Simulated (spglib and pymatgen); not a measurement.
## Tl₂WCl₆ in Fm-3m

Space group Fm-3m (No. 225); a = 9.871 Å, b = 9.871 Å, c = 9.871 Å, α = 90.00°, β = 90.00°, γ = 90.00°

```tsv
atom	site	symmetry	x	y	z
Tl	8c	-43m	0.2500	0.2500	0.2500
W	4a	m-3m	0.0000	0.0000	0.0000
Cl	24e	4m.m	0.0000	0.0000	0.2409
```

Task: Expand the sites to the full conventional cell.

Result: 36 atoms, in fractional coordinates:

```json
[
 {"atom": "Tl", "x": "0.2500", "y": "0.2500", "z": "0.2500"},
 {"atom": "Tl", "x": "0.2500", "y": "0.2500", "z": "0.7500"},
 {"atom": "Tl", "x": "0.2500", "y": "0.7500", "z": "0.2500"},
 {"atom": "Tl", "x": "0.2500", "y": "0.7500", "z": "0.7500"},
 {"atom": "Tl", "x": "0.7500", "y": "0.2500", "z": "0.2500"},
 {"atom": "Tl", "x": "0.7500", "y": "0.2500", "z": "0.7500"},
 {"atom": "Tl", "x": "0.7500", "y": "0.7500", "z": "0.2500"},
 {"atom": "Tl", "x": "0.7500", "y": "0.7500", "z": "0.7500"},
 {"atom": "W", "x": "0.0000", "y": "0.0000", "z": "0.0000"},
 {"atom": "W", "x": "0.0000", "y": "0.5000", "z": "0.5000"},
 {"atom": "W", "x": "0.5000", "y": "0.0000", "z": "0.5000"},
 {"atom": "W", "x": "0.5000", "y": "0.5000", "z": "0.0000"},
 {"atom": "Cl", "x": "0.0000", "y": "0.0000", "z": "0.2409"},
 {"atom": "Cl", "x": "0.0000", "y": "0.0000", "z": "0.7591"},
 {"atom": "Cl", "x": "0.0000", "y": "0.2409", "z": "0.0000"},
 {"atom": "Cl", "x": "0.0000", "y": "0.2591", "z": "0.5000"},
 {"atom": "Cl", "x": "0.0000", "y": "0.5000", "z": "0.2591"},
 {"atom": "Cl", "x": "0.0000", "y": "0.5000", "z": "0.7409"},
 {"atom": "Cl", "x": "0.0000", "y": "0.7409", "z": "0.5000"},
 {"atom": "Cl", "x": "0.0000", "y": "0.7591", "z": "0.0000"},
 {"atom": "Cl", "x": "0.2409", "y": "0.0000", "z": "0.0000"},
 {"atom": "Cl", "x": "0.2409", "y": "0.5000", "z": "0.5000"},
 {"atom": "Cl", "x": "0.2591", "y": "0.0000", "z": "0.5000"},
 {"atom": "Cl", "x": "0.2591", "y": "0.5000", "z": "0.0000"},
 {"atom": "Cl", "x": "0.5000", "y": "0.0000", "z": "0.2591"},
 {"atom": "Cl", "x": "0.5000", "y": "0.0000", "z": "0.7409"},
 {"atom": "Cl", "x": "0.5000", "y": "0.2409", "z": "0.5000"},
 {"atom": "Cl", "x": "0.5000", "y": "0.2591", "z": "0.0000"},
 {"atom": "Cl", "x": "0.5000", "y": "0.5000", "z": "0.2409"},
 {"atom": "Cl", "x": "0.5000", "y": "0.5000", "z": "0.7591"},
 {"atom": "Cl", "x": "0.5000", "y": "0.7409", "z": "0.0000"},
 {"atom": "Cl", "x": "0.5000", "y": "0.7591", "z": "0.5000"},
 {"atom": "Cl", "x": "0.7409", "y": "0.0000", "z": "0.5000"},
 {"atom": "Cl", "x": "0.7409", "y": "0.5000", "z": "0.0000"},
 {"atom": "Cl", "x": "0.7591", "y": "0.0000", "z": "0.0000"},
 {"atom": "Cl", "x": "0.7591", "y": "0.5000", "z": "0.5000"}
]
```

The structure is the DFT-relaxed one (GGA, GGA+U or r2SCAN) of Materials Project entry mp-29556. Worked out with spglib and pymatgen to 0.01 Å.
